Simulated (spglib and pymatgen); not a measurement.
## MgCu₂SiS₄ in Pmn2₁

Space group Pmn2₁ (No. 31); a = 7.567 Å, b = 6.458 Å, c = 6.204 Å, α = β = γ = 90.00°

```tsv
atom	site	symmetry	x	y	z
Mg	2a	m..	0.0000	0.3454	0.4971
Si	2a	m..	0.5000	0.3221	0.4989
Cu	4b	1	0.2476	0.1773	0.0068
S	4b	1	0.2708	0.1616	0.3768
S	2a	m..	0.0000	0.6942	0.3462
S	2a	m..	0.0000	0.3593	0.8955
```

The cell is strained by +2 % along [010]; perpendicular directions and fractional coordinates are kept.

Which space group has the crystal after this change?

Orthorhombic, point group mm2 (order 4, from 4), Pearson symbol oP16. Sites in one of the equivalent settings:

Space group Pmn2₁ (No. 31); a = 7.5667 Å, b = 6.5869 Å, c = 6.2040 Å, α = β = γ = 90.00°

```tsv
atom	site	symmetry	x	y	z
Mg	2a	m..	0.0000	0.3454	0.4971
Si	2a	m..	0.5000	0.3221	0.4989
Cu	4b	1	0.2476	0.1773	0.0068
S	4b	1	0.2708	0.1616	0.3768
S	2a	m..	0.0000	0.6942	0.3462
S	2a	m..	0.0000	0.3593	0.8955
```

Coordinates from mp-1205334 of the Materials Project (computed, not measured). Analysis: spglib and pymatgen, 0.01 Å.
